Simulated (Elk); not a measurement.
# Worked example: self-consistent single point of ScAl (P1, 2 atoms in the cell) in Elk

Level of theory: LDA (PW92), all-electron FP-LAPW, Elk's shipped species files, APW+lo basis with extra local orbitals in Elk.

Input as run:

```
tasks
  0

rgkmax
  8.0

gmaxvr
  16.0

nxlo
  2

lorbcnd
  .true.

lmaxi
  2

stype
  0

swidth
  0.00734986

maxscl
  100

avec
    6.3690384441    0.0000000000    0.0000000000
    0.0000000000    6.3690384441    0.0000000000
    0.0000000000    0.0000000000    6.3690384441

sppath
  './'

atoms
  2
  'Sc.in'
  1
  0.5034720000  0.4908020000  0.5041470000    0.0 0.0 0.0
  'Al.in'
  1
  -0.0034720000  0.0091980000  -0.0041470000    0.0 0.0 0.0

ngridk
  9 9 9
```

Output (repeated stretches shortened):

```
│ Elk code version 10.2.4 │

All units are atomic (Hartree, Bohr, etc.)

│ Ground-state run starting from atomic densities │

Lattice vectors :
   6.369038444       0.000000000       0.000000000
   0.000000000       6.369038444       0.000000000
   0.000000000       0.000000000       6.369038444

Unit cell volume      :    258.3578198
Brillouin zone volume :   0.9601033700

Muffin-tin inner radius fraction :   0.1000000000E-01

Nuclei treated as point charges

Species :    1 (Sc)
 parameters loaded from : Sc.in
 name : scandium
 nuclear charge    :   -21.00000000
 electronic charge :    21.00000000
 atomic mass :    81949.61066
 muffin-tin radius :    2.400000000
 number of radial points in muffin-tin :    497
 atomic positions (lattice), magnetic fields (Cartesian) :
   1 :   0.00000000  0.00000000  0.00000000    0.00000000  0.00000000  0.00000000

Species :    2 (Al)
 parameters loaded from : Al.in
 name : aluminium
 nuclear charge    :   -13.00000000
 electronic charge :    13.00000000
 atomic mass :    49184.33492
 muffin-tin radius :    2.200000000
 number of radial points in muffin-tin :    397
 atomic positions (lattice), magnetic fields (Cartesian) :
   1 :   0.49305600  0.51839600  0.49170600    0.00000000  0.00000000  0.00000000

Total number of atoms per unit cell :    2

Spin treatment :
 spin-unpolarised

Number of Bravais lattice symmetries :   48
Number of crystal symmetries         :    1
Crystal has no inversion symmetry
Complex Hermitian eigensolver will be used

k-point grid :      9     9     9
k-point offset :    0.000000000       0.000000000       0.000000000
k-point set is reduced with full crystal symmetry group
Total number of k-points :      729

Muffin-tin radius times maximum |G+k| :    8.000000000
 using average radius
Maximum |G+k| for APW functions       :    3.478260870
Maximum (1/2)|G+k|²                   :    6.049149338
Maximum |G| for potential and density :    16.00000000
 potential will be trimmed for |G| > 2 gkmax
Constant for pseudocharge density :   10
Radial integration step length :    4

G-vector grid sizes :     35    35    35
Number of G-vectors :    17845

Maximum angular momentum used for
 APW functions                      :    8
 outer part of muffin-tin           :    6
 inner part of muffin-tin           :    2

Total nuclear charge    :   -34.00000000
Total core charge       :    14.00000000
Total valence charge    :    20.00000000
Total excess charge     :    0.000000000
Total electronic charge :    34.00000000

Effective Wigner radius, rₛ :    1.219601720

Number of empty states         :    8
Total number of valence states :   18
Total number of core states    :   14

Conduction state local-orbitals added automatically
Total number of local-orbitals :  146

Exchange-correlation functional :      3     0     0
 Perdew-Wang/Ceperley-Alder, Phys. Rev. B 45, 13244 (1992)
 gradient requirement :    0
 local density approximation (LDA)

Smearing type :    0
 Gaussian
Smearing width :   0.7349860000E-02
Effective electronic temperature (K) :    2320.902224

Mixing type :    3
 Broyden mixing, J. Phys. A: Math. Gen. 17, L317 (1984)

Kohn-Sham potential initialised from atomic data

│ Self-consistent loop started │
│ Loop number : 1 │
 total energy                :     -1005.02410566
│ Loop number : 2 │
 total energy                :     -1005.03802977
RMS change in Kohn-Sham potential (target) :   0.2975551108E-01 (  0.1000000000E-05)
Absolute change in total energy (target)   :   0.1392410929E-01 (  0.1000000000E-03)
│ Loop number : 3 │
 total energy                :     -1005.04244290
RMS change in Kohn-Sham potential (target) :   0.2889454030E-01 (  0.1000000000E-05)
Absolute change in total energy (target)   :   0.7894152704E-02 (  0.1000000000E-03)
│ Loop number : 4 │
 total energy                :     -1005.01588377
RMS change in Kohn-Sham potential (target) :   0.2749230700E-01 (  0.1000000000E-05)
Absolute change in total energy (target)   :   0.2458558638E-01 (  0.1000000000E-03)
│ Loop number : 5 │
 total energy                :     -1004.79073076
RMS change in Kohn-Sham potential (target) :   0.1609518543E-01 (  0.1000000000E-05)
Absolute change in total energy (target)   :   0.2312994085     (  0.1000000000E-03)
│ Loop number : 6 │
 total energy                :     -1004.59168267
RMS change in Kohn-Sham potential (target) :   0.5795563882E-02 (  0.1000000000E-05)
Absolute change in total energy (target)   :   0.2568729395     (  0.1000000000E-03)
│ Loop number : 7 │
 total energy                :     -1004.47628999
RMS change in Kohn-Sham potential (target) :   0.1114426885E-03 (  0.1000000000E-05)
Absolute change in total energy (target)   :   0.1796109116     (  0.1000000000E-03)
│ Loop number : 8 │
 total energy                :     -1004.46839680
RMS change in Kohn-Sham potential (target) :   0.1368940109E-03 (  0.1000000000E-05)
Absolute change in total energy (target)   :   0.5279592287E-01 (  0.1000000000E-03)
│ Loop number : 9 │
 total energy                :     -1004.46771955
RMS change in Kohn-Sham potential (target) :   0.1087931491E-03 (  0.1000000000E-05)
Absolute change in total energy (target)   :   0.1387623016E-01 (  0.1000000000E-03)
│ Loop number : 10 │
 total energy                :     -1004.46812981
RMS change in Kohn-Sham potential (target) :   0.1993923247E-04 (  0.1000000000E-05)
Absolute change in total energy (target)   :   0.3058798097E-02 (  0.1000000000E-03)
│ Loop number : 11 │
 total energy                :     -1004.46832106
RMS change in Kohn-Sham potential (target) :   0.1466469519E-05 (  0.1000000000E-05)
Absolute change in total energy (target)   :   0.5734468982E-03 (  0.1000000000E-03)
│ Loop number : 12 │
 total energy                :     -1004.46833672
RMS change in Kohn-Sham potential (target) :   0.3048669579E-06 (  0.1000000000E-05)
Absolute change in total energy (target)   :   0.1277002318E-03 (  0.1000000000E-03)
│ Loop number : 13 │
 total energy                :     -1004.46833659
RMS change in Kohn-Sham potential (target) :   0.1940315426E-06 (  0.1000000000E-05)
Absolute change in total energy (target)   :   0.3205620874E-04 (  0.1000000000E-03)
Convergence targets achieved

│ Loop number : 14 │

Energies :
 Fermi                       :     0.260236597533
 sum of eigenvalues          :     -573.899756757
 electron kinetic            :      1010.68011766
 core electron kinetic       :      891.907326272
 Coulomb                     :     -1960.09708813
 Coulomb potential           :     -1511.79015253
 nuclear-nuclear             :     -142.809793999
 electron-nuclear            :     -2122.78443574
 Hartree                     :      305.497141604
 Madelung                    :     -1204.20201187
 xc potential                :     -72.7897218889
 exchange                    :     -52.3623604682
 correlation                 :     -2.68900527420
 total energy                :     -1004.46833621

Density of states at Fermi energy :    21.19504413
 (states/Hartree/unit cell)

Estimated indirect band gap :   0.2355776922E-02
 from k-point      7 to k-point    135
Estimated direct band gap   :   0.3161473632E-01
 at k-point     69

Charges :
 core                        :    14.00000000
 valence                     :    20.00000000
 interstitial                :    3.556009825
 muffin-tins (core leakage)
  species :    1 (Sc)
   atom    1                 :    19.21080360     (  0.3398874071E-08)
  species :    2 (Al)
   atom    1                 :    11.23318657     (  0.4997921482E-03)
 total in muffin-tins        :    30.44399018
 total calculated charge     :    33.99617690
 total charge                :    34.00000000
 error                       :   0.3823104626E-02

│ Self-consistent loop stopped │
```

The run converged in 14 iterations. The count includes the last loop, which Elk runs after its targets are met.

The starting cell comes from a database of computed structures (which also holds hypothetical and non-ambient phases and stackings), without a prior relaxation at this level. Its atoms were displaced at random from the sites of space group no. 221. Values depend on the basis (sphere radii, cutoffs, local orbitals), which need not be converged. The log's line on a gap gives a spacing of levels on this mesh, which the program prints for metals too.

Cost on one core of a shared machine: roughly 6 min.
